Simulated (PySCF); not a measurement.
CH₆AlAsO, SMILES [CH3][Al]([OH])[AsH2]. Atoms are numbered in the order given.

```xyz
10

Al     0.8297     0.5975    -0.0521
As    -1.1329    -0.8171     0.1457
H     -0.2588    -2.0662     0.1100
H     -1.3225    -0.8122    -1.3697
C      0.9614     2.0993    -1.2951
H      1.1848     1.7325    -2.3119
H      1.7491     2.8199    -1.0228
H      0.0061     2.6457    -1.3609
O      2.0716     0.2018     1.0535
H      2.9009     0.6688     1.1676
```
Charge 0, spin multiplicity 1.

Coordinates come from a PBE0-D3(BJ)/def2-SVP optimisation. The structure was generated by enumeration; whether it is a known compound was not checked. One conformer was computed; it need not be the lowest.

Level of theory: PBE/pcSseg-1 in PySCF.

GIAO shieldings, no solvent; atoms listed in one row are averaged. δ = σ(ref) − σ: ⁷⁵As against AsH3 (σ = 1870.9 ppm); ¹H against TMS (σ = 31.49 ppm); ¹³C against TMS (σ = 182.0 ppm); ¹⁷O against H2O (σ = 334.3 ppm), references at their B3LYP-D3(BJ)/def2-TZVP geometries, non-relativistic.

Problem. Estimate the chemical shifts. (Estimate from the structure and the level; the computed values follow.)

Solution. 
| nucleus | atoms | count | δ (ppm) |
|---|---|---|---|
| ⁷⁵As | As2 | 1 | -126.0 |
| ¹H | H10 | 1 | 3.46 |
| ¹H | H3 | 1 | 1.66 |
| ¹H | H4 | 1 | 1.21 |
| ¹H | H6, H7, H8 | 3 | 0.01 |
| ¹³C | C5 | 1 | -2.8 |
| ¹⁷O | O9 | 1 | 101.7 |
